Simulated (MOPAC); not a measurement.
Job for MOPAC: PM6 on BH3OSe (SMILES OB[SeH]), a point of a bond scan (R = 0.963 Å).

```
PM6 1SCF PRECISE CHARGE=0 THREADS=1
BH3OSe

B     -0.63772716 1     0.64428711 1    -0.86271898 1
H     -1.32555896 1     0.17458049 1    -1.71068208 1
O     -0.51682332 1     1.98782025 1    -0.80303448 1
H      0.04946644 1     2.32618291 1    -0.10148283 1
Se     0.22537263 1    -0.64587293 1     0.33452175 1
H      0.93664535 1     0.33491859 1     1.17629622 1
```

Program output:

```
*******************************************************************************
 **                                                                           **
 **                              MOPAC v23.2.5                                **
 **                                                                           **
 *******************************************************************************
 ** MOPAC's Digital Object Identifier: https://doi.org/10.5281/zenodo.6511958 **
 **                                                                           **
 ** Please cite the open-source release paper for use of this MOPAC version:  **
 ** J. E. Moussa and J. J. P. Stewart (2026)                                  **
 ** MOPAC: An open-source semiempirical molecular orbital program             **
 ** J. Open Source Softw., 11(119), 8025, https://doi.org/10.21105/joss.08025 **
 *******************************************************************************

                              PM6 CALCULATION RESULTS

 *******************************************************************************
 *  PM6        - The PM6 Hamiltonian to be used
 *
 *
 *
 *                 CHARGE ON SYSTEM = 0
 *
 *
 *
 *  PRECISE    - TIGHTER CRITERIA TO BE USED
 *  1SCF       - DO 1 SCF AND THEN STOP
 *  THREADS=1  - MULTI-THREADING NOT USED
 *  T=         - A TIME OF 172800.0 SECONDS REQUESTED
 *  DUMP=N     - RESTART FILE WRITTEN EVERY 7200.0 SECONDS REQUESTED
 *******************************************************************************
PM6 1SCF PRECISE CHARGE=0 THREADS=1
 BH3OSe

   ATOM   CHEMICAL          X               Y               Z
  NUMBER   SYMBOL      (ANGSTROMS)     (ANGSTROMS)     (ANGSTROMS)

     1       B         -0.63772716  *   0.64428711  *  -0.86271898  *
     2       H         -1.32555896  *   0.17458049  *  -1.71068208  *
     3       O         -0.51682332  *   1.98782025  *  -0.80303448  *
     4       H          0.04946644  *   2.32618291  *  -0.10148283  *
     5      Se          0.22537263  *  -0.64587293  *   0.33452175  *
     6       H          0.93664535  *   0.33491859  *   1.17629622  *



          CARTESIAN COORDINATES

    NO.       ATOM           X           Y           Z

     1         B         -0.6377      0.6443     -0.8627
     2         H         -1.3256      0.1746     -1.7107
     3         O         -0.5168      1.9878     -0.8030
     4         H          0.0495      2.3262     -0.1015
     5        Se          0.2254     -0.6459      0.3345
     6         H          0.9366      0.3349      1.1763

 General Reference for PM6:
 "Optimization of Parameters for Semiempirical Methods V: Modification of NDDO Approximations
 and Application to 70 Elements", J. J. P. Stewart, J. Mol. Mod., 13, 1173-1213 (2007)
 URL: https://link.springer.com/article/10.1007/s00894-007-0233-4

           Empirical Formula: H3 O B Se  =     6 atoms



      MOLECULAR POINT GROUP   :   Cs


      RHF CALCULATION, NO. OF DOUBLY OCCUPIED LEVELS = 9


 -------------------------------------------------------------------------------
 PM6 1SCF PRECISE CHARGE=0 THREADS=1
 BH3OSe



     1SCF WAS SPECIFIED, SO BFGS WAS NOT USED
     SCF FIELD WAS ACHIEVED


                              PM6 CALCULATION
                                                       MOPAC v23.2.5 Linux




          FINAL HEAT OF FORMATION =        153.70156 KCAL/MOL =     643.08731 KJ/MOL


          COSMO AREA              =         96.81 SQUARE ANGSTROMS
          COSMO VOLUME            =         81.07 CUBIC ANGSTROMS

          IONIZATION POTENTIAL    =          9.190765 EV
          HOMO LUMO ENERGIES (EV) =         -9.191 -0.374
          NO. OF FILLED LEVELS    =          9
          MOLECULAR WEIGHT        =        108.7931         POINT GROUP:  Cs

          MOLECULAR DIMENSIONS (Angstroms)

            Atom       Atom       Distance
            H     6    H     2     3.67123
           Se     5    H     4     2.99179
           Se     5    B     1     0.00000


          SCF CALCULATIONS        =          1





   ATOM   CHEMICAL          X               Y               Z
  NUMBER   SYMBOL      (ANGSTROMS)     (ANGSTROMS)     (ANGSTROMS)

     1       B         -0.63772716  *   0.64428711  *  -0.86271898  *
     2       H         -1.32555896  *   0.17458049  *  -1.71068208  *
     3       O         -0.51682332  *   1.98782025  *  -0.80303448  *
     4       H          0.04946644  *   2.32618291  *  -0.10148283  *
     5      Se          0.22537263  *  -0.64587293  *   0.33452175  *
     6       H          0.93664535  *   0.33491859  *   1.17629622  *

                             CARTESIAN COORDINATES

   1    B       -0.637727160     0.644287110    -0.862718980
   2    H       -1.325558960     0.174580490    -1.710682080
   3    O       -0.516823320     1.987820250    -0.803034480
   4    H        0.049466440     2.326182910    -0.101482830
   5   Se        0.225372630    -0.645872930     0.334521750
   6    H        0.936645350     0.334918590     1.176296220


           Empirical Formula: H3 O B Se  =     6 atoms



      MOLECULAR POINT GROUP   :   Cs


                  EIGENVALUES
 -31.32297 -23.23241 -20.65410 -16.36566 -14.99667 -14.12766 -13.12709 -10.61077
  -9.19076  -0.37355   0.30185   1.46868   2.60240   4.61620   5.01454


              NET ATOMIC CHARGES AND DIPOLE CONTRIBUTIONS

  ATOM NO.   TYPE          CHARGE      No. of ELECS.   s-Pop       p-Pop
    1          B           0.078857        2.9211     1.07413     1.84702
    2          H           0.103487        0.8965     0.89651
    3          O          -0.449640        6.4496     1.71366     4.73598
    4          H           0.327289        0.6727     0.67271
    5         Se          -0.126820        6.1268     1.99016     4.13666
    6          H           0.066827        0.9332     0.93317
 DIPOLE           X         Y         Z       TOTAL
 POINT-CHG.     0.457     0.195     0.571     0.757
 HYBRID         0.551     0.981     0.637     1.293
 SUM            1.008     1.176     1.208     1.965


          ATOMIC ORBITAL ELECTRON POPULATIONS

     Atom    s        px        py        pz
    1  B   1.07413   0.53566   0.65237   0.65899
    2  H   0.89651
    3  O   1.71366   1.66089   1.47415   1.60094
    4  H   0.67271
    5 Se   1.99016   1.60260   1.10473   1.42933
    6  H   0.93317

 **********************
 *                    *
 * JOB ENDED NORMALLY *
 *                    *
 **********************




 == MOPAC DONE ==
```

The run finished.

Cost: about 0.020 core-seconds (a rough figure).
